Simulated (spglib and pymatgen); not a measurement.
Input:

```xyz
20
Lattice="5.5434 0.0000 0.0000 0.0000 5.7576 0.0000 -5.4643 0.0000 7.9524" Properties=species:S:1:pos:R:3 pbc="T T T"
Ca    -2.8063     2.5424     5.9545
Ca     2.8855     3.2152     1.9979
Ca     0.1534     5.4211     5.9741
Ca    -0.0742     0.3364     1.9783
In     0.0396     2.8788     3.9762
In     2.7717     0.0000     0.0000
Os     0.0000     2.8788     0.0000
Os    -2.7321     0.0000     3.9762
O      1.2081     1.0925     4.4300
O     -1.1289     4.6651     3.5224
O     -3.8610     3.9713     7.4986
O      3.9402     1.7863     0.4538
O      1.8065     4.1001     4.4463
O     -1.7274     1.6574     3.5060
O     -4.4595     1.2213     7.4822
O      4.5387     4.5362     0.4701
O     -2.1018     0.2318     5.8572
O      2.1810     5.5258     2.0952
O     -0.5512     3.1106     6.0714
O      0.6303     2.6470     1.8810
```

**Question.** Find the space group, the conventional cell and the occupied Wyckoff positions.

**Answer.** Monoclinic, point group 2/m, Pearson symbol mP20; the primitive cell holds 20 atoms. Sites, in one of the equivalent choices of origin:

Space group P2₁/c (No. 14); a = 5.543 Å, b = 5.758 Å, c = 9.649 Å, α = 90.00°, β = 124.49°, γ = 90.00°

```json
[
 {"atom": "Ca", "site": "4e", "symmetry": "1", "x": "0.2318", "y": "0.0584", "z": "0.2488"},
 {"atom": "In", "site": "2b", "symmetry": "-1", "x": "0.5000", "y": "0.5000", "z": "0.5000"},
 {"atom": "Os", "site": "2c", "symmetry": "-1", "x": "0.0000", "y": "0.0000", "z": "0.5000"},
 {"atom": "O", "site": "4e", "symmetry": "1", "x": "0.7670", "y": "0.3102", "z": "0.0571"},
 {"atom": "O", "site": "4e", "symmetry": "1", "x": "0.1230", "y": "0.2879", "z": "0.4409"},
 {"atom": "O", "site": "4e", "symmetry": "1", "x": "0.3469", "y": "0.4597", "z": "0.2365"}
]
```

Coordinates from mp-1188515 of the Materials Project (computed, not measured). (spglib and pymatgen; tolerance 0.01 Å.)
